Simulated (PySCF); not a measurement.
Gas-phase reaction: GaF₃ + 2 GaH₃ → 3 GaF + 3 H₂

Method: PySCF energies (xtb for GFN2) plus ideal-gas RRHO corrections (1 bar). † marks an energy on the PBE0/def2-TZVP geometry and frequencies; other levels use their own. CCSD(T) freezes the core. 6-31G* has spherical d functions here. All species are closed-shell singlets. B3LYP is the form with VWN-RPA correlation. Ga: all electrons, no relativistic terms. GaH₃: computed as isolated molecules; such fragments, hydroxides, amides, oligomers or adducts are transient or little studied in the gas. CCSD(T) isn't extrapolated to the basis-set limit; its ΔH°(298 K) is -33.0 kJ in def2-SVP and -41.4 kJ in def2-TZVPP. The harmonic model lacks anharmonicity and excited electronic states, which grow with temperature; levels with a mode under 35 cm⁻¹ are left out.

ΔH° and ΔS° at 298 K: B3LYP/6-31G* -160 kJ, 344 J/K; CCSD(T)/def2-SVP† -33 kJ, 345 J/K; CCSD(T)/def2-TZVPP† -41 kJ, 345 J/K; GFN2-xTB -422 kJ, 332 J/K.

### Question
With the heat capacities included, give log10 K (1 bar) at 500, 600, 1200, 1600, 2000 K from B3LYP/6-31G*, CCSD(T)/def2-SVP†, CCSD(T)/def2-TZVPP†, GFN2-xTB.

### Answer
| T (K) | B3LYP/6-31G* | CCSD(T)/def2-SVP† | CCSD(T)/def2-TZVPP† | GFN2-xTB |
|---|---|---|---|---|
| 500 | 34.8 | 21.7 | 22.5 | 61.5 |
| 600 | 32.1 | 21.2 | 21.9 | 54.2 |
| 1200 | 25.3 | 19.9 | 20.3 | 35.8 |
| 1600 | 23.5 | 19.4 | 19.7 | 31.1 |
| 2000 | 22.3 | 19.1 | 19.3 | 28.1 |
